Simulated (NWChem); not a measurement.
Molecule: C2H4O3Si; SMILES O=C1C[Si@H](O)O1

```xyz
10

O     -0.2220    -2.4584     0.2912
C     -0.0329    -1.2984     0.0661
C      1.2562    -0.4494     0.0143
Si     0.0602     0.9433    -0.4150
O     -0.2050     2.2049     0.6091
O     -1.0286    -0.3761    -0.2354
H      1.7827    -0.4330     0.9731
H      1.9482    -0.8065    -0.7543
H      0.0532     1.5371    -1.7632
H     -0.3223     2.0188     1.5518
```
Atoms are numbered in this order, from 1.

Computed with NWChem. Medium grid unless said otherwise, to which SCAN and Minnesota functionals are sensitive. The geometry was optimised at B3LYP/6-31G* (spherical d). Hybrids' shares of exact exchange are those that their runs print; pure functionals count as 0. The functionals differ in more than this share.

```
row                    share of exact exchange  orbital gap (eV)
---------------------  -----------------------  ----------------
PBE/def2-SVP                              0.00              5.22
BLYP/def2-SVP                             0.00              5.22
TPSSh/def2-SVP                            0.10              6.52
B3LYP/def2-SVP                            0.20              7.41
M06-2X/def2-SVP                           0.54             10.58
Hartree-Fock/def2-SVP                     1.00          withheld
```

### Question
Fit a straight line of the last column on the one before it, predict the withheld value, and compare with the run.

### Answer

1. Means of the 5 shown rows: x = 0.168, y = 6.990. Slope Σ(x − x̄)(y − ȳ)/Σ(x − x̄)² = 1.976/0.2005 = 9.854; intercept 5.335.
2. The shown rows scatter about the line by 0.129 (root mean square); the largest residual is +0.20, at TPSSh/def2-SVP.
3. At x = 1.00 (Hartree-Fock/def2-SVP; beyond the shown range) the line gives 15.19.
4. The run gives 15.79, +0.60 from the line, 4.7 times the scatter.
